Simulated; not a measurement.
# Stack of 1T-SnS2 under 1T-SnSSe, shifted by a third of the diagonal in a perpendicular field, part 2 of 2

Aim: how the stack of 1T-SnS2 under 1T-SnSSe, shifted by a third of the diagonal screens a field along its normal, and what the field does to its bands. A positive field points along +c.

Plane-wave DFT, PBE-D3(BJ), built-in PAW.

So far. Step 2 (Relaxing the slab): The lattice constant a goes from 3.743 to 3.708 Å.

## (3) Atoms held, field 0, start network

A sawtooth potential applies the field, turning back in the middle of the vacuum. With the dipole correction the typed value is the field outside the slab. The induced dipole is small, so the SCF threshold is tight.

The cell differs from the one that the last finished run ended in (c 44.813 → 27.062 Å).

input.yaml reads:

```yaml
crystal:
  lattice:
    - [3.7077114888, 0.0, 0.0]
    - [-1.8538557444, 3.2109723392, 0.0]
    - [0.0, 0.0, 27.0619938293]
  atoms:
    - { symbol: S, position: [0.6666666667, 0.3333333333, 0.3325697307] }
    - { symbol: Sn, position: [0.0, 0.0, 0.3867854586] }
    - { symbol: S, position: [0.3333333333, 0.6666666667, 0.4409734215] }
    - { symbol: Se, position: [0.0, 0.0, 0.5527445786] }
    - { symbol: Sn, position: [0.3333333333, 0.6666666667, 0.6129608222] }
    - { symbol: S, position: [0.6666666667, 0.3333333333, 0.6674302693] }
kpoints:
  mp_grid: { grid: [12, 12, 1] }
  band_path:
    path: [[0, 0, 0], [0.5, 0, 0], [0.33333333, 0.33333333, 0], [0, 0, 0]]
    npoints: 16
hamiltonian:
  xc: pbe
  dispersion: d3bj
scf:
  occupations: { method: fermi_dirac, width: 0.02585 }
  convergence: { dr2_threshold: 1.0e-10 }
efield:
  axis: 3
  dipole_correction: true
  ramp_position: 0.97
  ramp_width: 0.06
  amplitude: 0
output:
  dos: { projected: true, e_range: [-6, 5] }
  write_potential: true
  write_density: true
  volumetric_format: npy
  elf: true
```

The run is started by

```bash
> dft run input.yaml --threads 2 --pin off --max-ram 3072MiB --backend cpu --events-out ev --progress --plain --runs-dir out
```

Numbers of over 12 decimals in the logs are rounded to 6 here.

The program printed:

```text
[...]
Crystal: 6 atoms, lattice volume = 322.183 Å³
Basis set: ecut = 420 eV, 6331 PW (Γ)
Bands: 38, of which v1, the nominal top of the filled ones, is band 31 counted from 1 (30 counted from 0)
Symmetry: 6 space group operations
[...]
k-points: 19 of 144 (time reversal used)
[...]
SCF iter   1: F=—  HF=-20227.487262 eV  |F-HF|=—  |Δ(HF+E_count)|=         —  Δρ=1.24e-3  dr2=1.41e-2  ethr=1.77e-3  p=-0.010 e·Å  D=-5.34e-3 V/Å  ΔV_dip=0.14 eV  dr2_dipole=1.65e-5  V_vac-E_F(+/−)=5.88/5.74 eV  ⟨swp⟩=11.2  Hψ=3984  notcnv=0  defer=2
efield: sawtooth ramp at fractional position 0.9700 (set: `efield.ramp_position`, or a place that a band, a saddle search or an elastic batch's reference lends), width 0.0600; the density the first Hamiltonian is built on has a dipole p = -0.010 e·Å; the dipole correction subtracts the counter field D = -5.34e-3 V/Å, which shifts the + side's vacuum level by +0.14 eV against the − side's; the planar-averaged density in the ramp window peaks in size at 8.5e-6 e/Å³
[...]
SCF iter   2: F=—  HF=-20227.482872 eV  |F-HF|=—  |Δ(HF+E_count)|=   4.39e-3  Δρ=5.95e-4  dr2=3.57e-3  ethr=2.27e-5  p=-0.011 e·Å  D=-6.37e-3 V/Å  ΔV_dip=0.17 eV  dr2_dipole=1.02e-3  V_vac-E_F(+/−)=5.88/5.70 eV  ⟨swp⟩=3.5  Hψ=1609  notcnv=0  defer=39
[...]
SCF iter  12: F=-20227.483017 eV  HF=-20227.483017 eV  |F-HF|=4.37e-11  |Δ(HF+E_count)|=  1.13e-10  Δρ=3.95e-8  dr2=6.79e-12  ethr=1.00e-12  p=-0.019 e·Å  D=-1.05e-2 V/Å  ΔV_dip=0.28 eV  dr2_dipole=8.15e-13  V_vac-E_F(+/−)=5.95/5.67 eV  ⟨swp⟩=10.4  Hψ=2167  notcnv=0
SCF 1 converged in 12 iterations: F = -20227.483017 eV  dr2 = 6.79e-12
[...]
NSCF: frozen V_eff on 49 k-points
efield: sawtooth ramp at fractional position 0.9700 (kept from the solve that this one continues, or follows in the run), width 0.0600; the density the first Hamiltonian is built on has a dipole p = -0.019 e·Å; the dipole correction subtracts the counter field D = -1.05e-2 V/Å, which shifts the + side's vacuum level by +0.28 eV against the − side's; the planar-averaged density in the ramp window peaks in size at 5.1e-6 e/Å³
[...]
SCF converged after 12 iterations
Free energy (F): -20227.483017 eV
[...]
Internal energy: -20227.483016 eV  (E = F + TS)
E sigma→0 (E₀):  -20227.483016 eV
Entropy (-TS):   -0.000001 eV (-0.000 meV/atom)
Fermi energy:    0.058764 eV
Dipole field:    D = -0.010514 V/Å  (p = -0.018720 e·Å, saw-weighted, corrected)
Work function:   Φ+ = 5.9506 eV   Φ− = 5.6661 eV
Levels:          The Fermi level and band energies are counted from a zero that moves with the ramp; work functions are not
[...]
--- Band table (eV; the first three rows and the last of 19) ---
  k-point 0: bands = [... 27 lower, -1.1604, -1.1604, -0.2219, -0.2219, 1.0984, 1.9195, 2.6339, 3.2110, ... 3 higher]
  k-point 1: bands = [... 27 lower, -1.1881, -1.1878, -0.6495, -0.2409, 1.4580, 2.1204, 3.0175, 3.6240, ... 3 higher]
  k-point 2: bands = [... 27 lower, -1.5730, -1.1598, -0.9945, -0.3197, 1.7272, 2.1865, 3.4790, 3.9916, ... 3 higher]
  k-point 18: bands = [... 27 lower, -1.7298, -1.7215, -1.3489, -1.2862, 1.6038, 1.7449, 4.6087, 5.0970, ... 3 higher]
```

The job ended after 54 s (2 threads of Arm Neoverse N1, shared host; peak memory 0.72 GiB; 1.8 min of CPU time).

Numbers from this step:

```
dipole along the normal            : -0.01872 e·Å
gap along the path                 : 0.5482 eV
smallest direct gap along the path : 1.040 eV
step between the vacuum levels     : 0.2845 eV
ionisation energy, upper face      : 6.231 eV
electron affinity, upper face      : 5.683 eV
ionisation energy, lower face      : 5.947 eV
gap, the smaller of path and mesh  : 0.5482 eV
```

Running mean over a fixed 2.7 Å (it still follows the layers) of the planar mean; the ramp of the sawtooth is left out. Electron's electrostatic potential energy less the Fermi level against z:

z (Å), electron's electrostatic potential energy less the Fermi level (eV) and a bar from the least value:
```
        4       5.67 #############################
        5       5.66 #############################
        6       5.64 #############################
        7       5.06 ###########################
        8       1.50 #################
        9      -2.25 ######
       10      -4.32 
       11      -4.28 
       12      -2.14 ######
       13       0.88 ###############
       14       1.32 ################
       15      -1.65 ########
       16      -3.21 ###
       17      -3.92 #
       18      -2.10 ######
       19       1.54 #################
       20       5.23 ############################
       21       5.92 ##############################
       22       5.95 ##############################
       23       5.95 ##############################
```

The density of states has structure finer than the step of the table below, so its rows give means over 0.25 eV, whole bins alone (the curve runs from -6 to 2.24 eV). Peaks (eV: height): -3.240: 8.47, -1.780: 20.2, -1.620: 9.61, -1.480: 12.3, -1.260: 6.53, -1.070: 12.6, 1.420: 6.84.

Density of states against energy, zero at the Fermi level of the run, which the smearing sets inside the gap; means over each step:

```
energy (eV)  density of states (states/eV a cell)
      -5.75                                 0.647
      -5.50                               0.00980
      -5.25                                  1.38
      -5.00                                  2.60
      -4.75                                  2.92
      -4.50                                  2.95
      -4.25                                  2.38
      -4.00                                  3.11
      -3.75                                  3.32
      -3.50                                  4.44
      -3.25                                  5.21
      -3.00                                  4.17
      -2.75                                  4.95
      -2.50                                  3.02
      -2.25                                  3.26
      -2.00                                  4.89
      -1.75                                  7.11
      -1.50                                  8.41
      -1.25                                  4.34
      -1.00                                  5.97
      -0.75                                  3.76
      -0.50                                  1.35
      -0.25                                 0.454
       0.00                                     0
       0.25                                 0.107
       0.50                                 0.715
       0.75                                  1.04
       1.00                                  1.87
       1.25                                  2.81
       1.50                                  3.89
       1.75                                  3.15
       2.00                                  1.75
```

Projected DOS per atom over height of the atomic layer and energy from the Fermi level. Layers: S Sn S Se Sn S from below.

Values in states/eV, 22 rows by 6 columns, each cell a mean:
```
0.02 0.04 0.03 0.37 0.53 0.40
0.38 0.51 0.39 0.57 0.68 0.56
0.66 0.83 0.64 0.34 0.43 0.35
0.29 0.38 0.29 0.21 0.26 0.21
0.17 0.22 0.16 0.05 0.07 0.06
0.02 0.03 0.02 0.01 0.01 0.01
0.00 0.00 0.00 0.19 0.01 0.03
0.02 0.00 0.04 1.18 0.06 0.43
0.41 0.02 0.57 2.51 0.09 1.72
1.33 0.04 1.34 1.38 0.11 1.40
2.54 0.11 2.24 0.93 0.21 1.41
1.45 0.14 1.29 0.49 0.21 0.84
0.58 0.18 0.54 0.53 0.31 0.80
0.71 0.30 0.68 0.96 0.65 1.37
1.03 0.50 1.09 0.70 0.51 0.90
0.89 0.57 0.94 0.53 0.45 0.68
0.63 0.45 0.67 0.45 0.38 0.52
0.45 0.34 0.47 0.41 0.39 0.44
0.49 0.43 0.56 0.56 0.55 0.53
0.60 0.59 0.65 0.15 0.13 0.11
0.12 0.13 0.13 0.01 0.01 0.00
0.10 0.08 0.09 0.13 0.13 0.15
```
Columns: height of the atomic layer (Å) from 9 to 18.1 (not evenly spaced); rows upwards: energy from the Fermi level (eV) from -5.96 to 2.23.

Electronic bands along the path, in eV, zero at the Fermi level of the run, which the smearing sets inside the gap:

```
  point  band 28  band 29  band 30  band 31  band 32  band 33  band 34  band 35
      Γ    -1.22    -1.22    -0.28    -0.28     1.04     1.86     2.58     3.15
halfway    -1.83    -1.27    -1.05    -0.51     1.33     1.72     3.65     4.16
      M    -1.79    -1.45    -1.06    -0.77     0.27     0.75     3.55     3.88
halfway    -1.90    -1.72    -1.34    -1.08     1.05     1.50     4.51     4.70
      K    -1.79    -1.78    -1.41    -1.34     1.54     1.69     4.55     5.04
halfway    -1.94    -1.62    -1.24    -0.80     1.60     2.06     4.30     4.65
      Γ    -1.22    -1.22    -0.28    -0.28     1.04     1.86     2.58     3.15
```

ELF in the ca plane at fractional y = 0.000, with atoms of Sn and Se within 0.2 Å of it. It is the smooth field of the valence electrons, not physical close to the nuclei.

Ten even steps from '0' (0.00) to '9' (0.85), each cell a mean:
```
00000000000000000000122000221000499844875100
00000000000000000012332212232100279988874211
00000000000000001245553222355530047888753224
00000000000000013578875323578762013455432236
00000000000000024788875212578874000012222247
00000000000000014688875312578873001223322247
00000000000000002466764323467641025777643235
00000000000000000123443222344310169999864212
00000000000000000001222101222100389966874100
00000000000000000000122000221000599723775100
```
Columns run along c (16.0 Å, from fractional 0.06 to 0.66 of the cell), rows up along a (3.7 Å). Atoms in or near the plane, at fractional coordinates: Sn at (0.39, 0.00), Se at (0.55, 0.00).

Valence density in the ca plane at fractional y = 0.000, with atoms of Sn and Se within 0.2 Å of it. It is the smooth field of the valence electrons, not physical close to the nuclei.

Ten steps, logarithmic in the rise over the least value, from '0' (0 e/Å³) to '9' (32 e/Å³), each cell a mean:
```
00000000000146763100000126884210000000000000
00000000000124432100000013442110000000000000
00000000001111211100000011221110000000000000
00000000011111011111000000011111111110000000
00000000011110001111000000000111111110000000
00000000011110001111000000000111111110000000
00000000001111111110000001111111111100000000
00000000000112321100000012322110000000000000
00000000000135652100000124763110000000000000
00000000000147863100000137995210000000000000
```
Columns run along c (16.0 Å, from fractional 0.20 to 0.79 of the cell), rows up along a (3.7 Å). Atoms in or near the plane, at fractional coordinates: Sn at (0.39, 0.00), Se at (0.55, 0.00).

Electrostatic potential energy in the ca plane at fractional y = 0.000, with atoms of Sn and Se within 0.2 Å of it. With pseudopotentials it is smooth inside the atoms' cores, unlike the true potential.

Ten even steps from '0' (-18 eV) to '9' (6 eV), each cell a mean:
```
99999999987219970478999711430478889999999999
99999999987501301688999840001678888999999999
99999999988752235788999986446776778889999999
99999999877777677778899998887654577789999999
99999999876788887767899999987643466678999999
99999999877777777777899999887644566778999999
99999999887765456778999987667766677889999999
99999999988620004788999863114677788899999999
99999999987306740578999720210578889999999999
99999999987239990478999702540378889999999999
```
Columns run along c (16.0 Å, from fractional 0.20 to 0.79 of the cell; values clipped at the 3rd and 97th percentile), rows up along a (3.7 Å). Atoms in or near the plane, at fractional coordinates: Sn at (0.39, 0.00), Se at (0.55, 0.00).

The gap is 0.55 eV, with the valence edge 6.23 eV and the conduction edge 5.68 eV under the upper vacuum level.

## (4) Atoms held, field 0.1 V/Å

Changes to input.yaml since step 3:

```diff
@@ -26,7 +26,6 @@
   dipole_correction: true
-  ramp_position: 0.97
-  ramp_width: 0.06
-  amplitude: 0
+  ramp_position: 0.9538
+  ramp_width: 0.0924
+  amplitude: 0.1
 output:
-  dos: { projected: true, e_range: [-6, 5] }
   write_potential: true
@@ -34,2 +33 @@
   volumetric_format: npy
-  elf: true
```

The program printed:

```text
[...]
Crystal: 6 atoms, lattice volume = 322.183 Å³
Basis set: ecut = 420 eV, 6331 PW (Γ)
Bands: 38, of which v1, the nominal top of the filled ones, is band 31 counted from 1 (30 counted from 0)
Symmetry: 6 space group operations
[...]
k-points: 19 of 144 (time reversal used)
[...]
k-point 0: bands = [... 27 lower, -1.1050, -1.1050, -0.1803, -0.1803, 1.0692, 1.9484, 2.5858, 3.2562, ... 3 higher]
  k-point 1: bands = [... 27 lower, -1.2304, -1.1685, -0.6119, -0.1983, 1.4211, 2.1572, 2.9685, 3.6692, ... 3 higher]
  k-point 2: bands = [... 27 lower, -1.5245, -1.2092, -0.9795, -0.2758, 1.6779, 2.2348, 3.4343, 4.0306, ... 3 higher]
  k-point 18: bands = [... 27 lower, -1.7745, -1.7649, -1.3066, -1.2439, 1.5548, 1.7922, 4.6091, 5.0450, ... 3 higher]
[key lines of the parts left out:]
SCF converged after 14 iterations
Free energy (F): -20227.484404 eV
Fermi energy:    0.066840 eV
Dipole field:    D = 0.026103 V/Å  (p = 0.046476 e·Å, saw-weighted, corrected)
```

Wall time 57 s (2 threads); peak memory 0.64 GiB; 1.9 min of CPU time.

The dipole is 0.0465 e·Å, 0.0652 e·Å from its value without field, and the gap 0.481 eV.

## (5) Single point, field -0.1 V/Å

Changes to input.yaml since step 4:

```diff
@@ -28,3 +28,3 @@
   ramp_width: 0.0924
-  amplitude: 0.1
+  amplitude: -0.1
 output:
```

The program printed:

```text
[...]
Crystal: 6 atoms, lattice volume = 322.183 Å³
Basis set: ecut = 420 eV, 6331 PW (Γ)
Bands: 38, of which v1, the nominal top of the filled ones, is band 31 counted from 1 (30 counted from 0)
Symmetry: 6 space group operations
[...]
k-points: 19 of 144 (time reversal used)
[...]
k-point 0: bands = [... 27 lower, -1.2076, -1.2076, -0.2645, -0.2645, 1.1228, 1.8934, 2.6821, 3.1649, ... 3 higher]
  k-point 1: bands = [... 27 lower, -1.2042, -1.1390, -0.6872, -0.2845, 1.4906, 2.0862, 3.0664, 3.5775, ... 3 higher]
  k-point 2: bands = [... 27 lower, -1.6223, -1.1106, -1.0065, -0.3645, 1.7758, 2.1375, 3.5192, 3.9529, ... 3 higher]
  k-point 18: bands = [... 27 lower, -1.6932, -1.6784, -1.3842, -1.3295, 1.6525, 1.6965, 4.6030, 5.0609, ... 3 higher]
[key lines of the parts left out:]
SCF converged after 13 iterations
Free energy (F): -20227.488147 eV
Fermi energy:    0.045869 eV
Dipole field:    D = -0.047108 V/Å  (p = -0.083875 e·Å, saw-weighted, corrected)
```

Wall time 54 s (2 threads); peak memory 0.64 GiB; 1.8 min of CPU time.

The dipole is -0.0839 e·Å, -0.0652 e·Å from its value without field, and the gap 0.608 eV.

## (6) Response, atoms held

This step: plane-wave DFT, PBE-D3(BJ), built-in PAW; response to a field along the normal, atoms held.

The dipoles give the slope, and the difference of two potentials shows where the field is screened.

Numbers from this step:

```
equivalent conductor thickness p/(ε₀AE) : 9.906 Å
distance between the outer atoms        : 9.062 Å
```

Table of dipole of the cell by applied field:

```
applied field (V/Å)  dipole of the cell (e·Å)
            -0.1000                   -0.0839
             0.0000                   -0.0187
             0.1000                    0.0465
```

Local field over the applied field, running mean. From the potentials at -0.1 and 0.1 V/Å; running mean over 2.8 Å. Table of local field over applied field by z:

```
z (Å)  local field over applied field
    5                           0.997
    6                           0.970
    7                           0.819
    8                           0.514
    9                           0.218
   10                          0.0749
   11                          0.0743
   12                           0.176
   13                           0.282
   14                           0.262
   15                           0.129
   16                          0.0553
   17                          0.0675
   18                           0.202
   19                           0.492
   20                           0.803
   21                           0.966
   22                           0.996
```

Electrons, planar mean, per unit field. Induced electron density against z:

```
z (Å)  induced electron density (e/Å³ per V/Å)
  4.5                                   2.9e-6
  5.0                                   1.0e-5
  5.5                                   3.4e-5
  6.0                                   1.1e-4
  6.5                                   3.3e-4
  7.0                                   9.0e-4
  7.5                                  0.00213
  8.0                                  0.00347
  8.5                                  0.00240
  9.0                                  0.00116
  9.5                                   2.3e-4
 10.0                                  -8.9e-4
 10.5                                   4.9e-5
 11.0                                   9.5e-4
 11.5                                  -3.7e-4
 12.0                                 -0.00107
 12.5                                 -0.00194
 13.0                                 -0.00164
 13.5                                   5.6e-4
 14.0                                  0.00219
 14.5                                  0.00145
 15.0                                   8.6e-4
 15.5                                   2.4e-4
 16.0                                 -0.00112
 16.5                                  -1.6e-4
 17.0                                   8.2e-4
 17.5                                   2.1e-5
 18.0                                 -0.00109
 18.5                                 -0.00217
 19.0                                 -0.00353
 19.5                                 -0.00233
 20.0                                 -0.00101
 20.5                                  -3.8e-4
 21.0                                  -1.3e-4
 21.5                                  -4.0e-5
 22.0                                  -1.2e-5
 22.5                                  -3.5e-6
```

The smaller of the gaps on the path and on the k-mesh, counted as 0 under 0.03 eV. The gap by applied field:

```
applied field (V/Å)  gap (eV)
            -0.1000     0.608
             0.0000     0.548
             0.1000     0.481
```

By hand: between -0.1 and 0.1 V/Å the dipole changes by 0.1304 e·Å, a slope of 0.6518 e·Å²/V. A perfect conductor of thickness t has p = ε₀AEt, so t = 180.95 × 0.6518 / 11.905 = 9.91 Å (e/ε₀ = 180.95 V·Å, A in Å²).

The induced dipole is that of a conductor 9.91 Å thick.

## (7) What came out

| Property | Result |
| --- | --- |
| gap without field | 0.548 eV |
| ionisation energy, upper face | 6.23 eV |
| electron affinity, upper face | 5.68 eV |
| step between the vacuum levels | 0.285 eV |
| equivalent conductor thickness, atoms held | 9.91 Å |

What this shows: The induced dipole equals that of a perfect conductor 9.91 Å thick, while the outer atoms lie 9.06 Å apart; an out-of-plane ε follows only once a thickness t is chosen, by 1 − 1/ε = 9.91 Å / t. The two faces differ: the vacuum level above lies 0.28 eV higher than the one below. The gap goes from 0.55 eV to 0.61 eV at -0.1 V/Å. With the field reversed the gap is 0.48 eV at 0.1 V/Å. Semilocal functionals give gaps that are too small, and excitons are not included. Spin-orbit coupling is left out, which matters for the bands of elements this heavy.

[Logs are printed without paths, hosts, clocks, repeated set-up lines and the standing remarks that a program may print on its own settings, such as how far it seeks lower states.]

[Hosts, paths, dates, database ids (printed as entryN), source tags and the programs' standing remarks are cut or masked in the printed files.]

[Maps of the electrostatic potential energy from the program leave out the sawtooth potential of an applied field or a dipole correction, so their vacuum need not be flat; planar profiles and work functions include it.]

[The density of states shown here was stored with 400 of the rows of the run's finer table, so its peaks can read low, often by over a quarter, or be missed, and its means over a window can be off by a tenth or more.]
